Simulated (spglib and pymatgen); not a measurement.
# Ba2Pb in Pnma

Space group Pnma (No. 62); a = 8.9010 Å, b = 5.7552 Å, c = 10.7427 Å, α = β = γ = 90.00°

```csv
atom,site,symmetry,x,y,z
Ba,4c,.m.,0.0194,0.2500,0.3213
Ba,4c,.m.,0.1543,0.2500,0.9205
Pb,4c,.m.,0.2487,0.2500,0.6013
```

Task: Decompose the zone-centre vibrations into irreducible representations and say which are IR or Raman active.

Result: Point group mmm, 12 atoms in the primitive cell, 36 modes. Γ = 6Ag + 3B1g + 6B2g + 3B3g + 3Au + 6B1u + 3B2u + 6B3u. Acoustic: B1u + B2u + B3u. IR active: 5B1u + 2B2u + 5B3u. Raman active: 6Ag + 3B1g + 6B2g + 3B3g. Silent: 3Au. (Labels as in phonopy's character tables, standard setting.)

Task: State what symmetry allows for the dielectric, piezoelectric and elastic tensors.

Result: 
- Point group: mmm
- Centre of inversion: yes
- Chiral (Sohncke) group: no
- Spontaneous polarisation: forbidden
- Dielectric tensor: 3 independent; non-zero ε11, ε22, ε33
- Piezoelectric tensor: all zero
- Elastic tensor: 9 independent; non-zero C11, C12, C13, C22, C23, C33, C44, C55, C66

(Cartesian frame: a along x, b in the xy plane; Voigt indices.)

Structure: Materials Project mp-21246, relaxed with DFT. By spglib and pymatgen, symprec 0.01 Å.
